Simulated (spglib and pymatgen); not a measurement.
Film: Na2MoO4, Fd-3m, origin choice 1 (No. 227), a = b = c = 9.0313 Å, α = β = γ = 90.00°.

Substrate: GaN, P6₃mc (No. 186), a = b = 3.1889 Å, c = 5.1924 Å, α = β = 90.00°, γ = 120.00°; face (110).

**Question.** Find a small coincidence cell for low-index faces of Na2MoO4 on GaN (110), and its misfit.

**Answer.** One answer among several that fit: lattice matching after Zur and McGill, cells up to 250 Å², about 3 % in length and 1 % in angle, strain as put on the film; geometry alone, chemistry at the interface ignored.

```json
[
 {"film face": "(001)", "film meshes": "none", "substrate meshes": "–", "area (Å²)": "–", "side 1 (Å)": "–", "side 2 (Å)": "–", "angle (°)": "–", "strain 1 (%)": "–", "strain 2 (%)": "–"},
 {"film face": "(110)", "film meshes": "3", "substrate meshes": "6", "area (Å²)": "172.1", "side 1 (Å)": "11.05", "side 2 (Å)": "15.58", "angle (°)": "90.0", "strain 1 (%)": "-0.1", "strain 2 (%)": "-0.4"},
 {"film face": "(111)", "film meshes": "5", "substrate meshes": "6", "area (Å²)": "172.1", "side 1 (Å)": "11.05", "side 2 (Å)": "16.53", "angle (°)": "70.5", "strain 1 (%)": "-0.1", "strain 2 (%)": "-2.2"},
 {"film face": "(211)", "film meshes": "none", "substrate meshes": "–", "area (Å²)": "–", "side 1 (Å)": "–", "side 2 (Å)": "–", "angle (°)": "–", "strain 1 (%)": "–", "strain 2 (%)": "–"}
]
```

GaN: Coordinates from mp-804 of the Materials Project (computed, not measured).

Coordinates from mp-18852 of the Materials Project (computed, not measured). (spglib and pymatgen; tolerance 0.01 Å.)
